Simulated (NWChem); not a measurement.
Species: C$_{2}$H$_{6}$SSe; SMILES CC[Se]S

```xyz
10

Se     0.8140    -0.1383     0.0712
C     -0.0537     1.5083    -0.5481
C     -1.1567     2.0134     0.3551
H     -0.4067     1.3290    -1.5745
H      0.7880     2.2189    -0.6104
H     -0.7802     2.2346     1.3648
H     -1.9581     1.2642     0.4461
H     -1.6015     2.9338    -0.0575
S     -0.8988    -1.5264     0.0188
H     -0.7703    -1.9350    -1.2668
```
Atoms are numbered in this order, from 1.

All runs: NWChem. STO-3G and 3-21G are far too small for this property and stand as cheap habits. Geometry: optimised at PBE0/def2-SVP. Field at 589 nm.

For level B3LYP/def2-SVP:

```
Quantity                          Value
--------------------------------  -----
isotropic polarisability (bohr³)   62.5
anisotropy (bohr³)                 26.9
```

How do the values read with level B3LYP/STO-3G instead?


| Quantity | Value |
|---|---|
| isotropic polarisability (bohr³) | 30.0 |
| anisotropy (bohr³) | 22.6 |
